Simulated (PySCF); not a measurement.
Gas-phase reaction: GaCl + H₂ → GaH₂Cl

Computed with PySCF (xtb for GFN2) and rigid-rotor harmonic-oscillator thermochemistry at 1 bar. † marks an energy on the PBE0/def2-TZVP geometry and frequencies; other levels use their own. CCSD(T) freezes the core. 6-31G* has spherical d functions here. All species are closed-shell singlets. B3LYP is the form with VWN-RPA correlation. Ga: all electrons, no relativistic terms. GaH₂Cl: computed as isolated molecules; such fragments, hydroxides, amides, oligomers or adducts are transient or little studied in the gas. CCSD(T) isn't extrapolated to the basis-set limit.

B3LYP/6-31G* gives ΔH°(298 K) = 27 kJ.

Task: What do GFN2-xTB, CCSD(T)/def2-SVP†, HF/def2-TZVP† give?

Result: GFN2-xTB: 15 kJ; CCSD(T)/def2-SVP†: -15 kJ; HF/def2-TZVP†: -11 kJ. For scale, ΔH°(298 K) is 27 kJ at this level, -1 kJ at ωB97M-V/def2-TZVP†, and runs from -27 to 36 kJ over the 20 levels computed († marks an energy on the PBE0/def2-TZVP geometry).
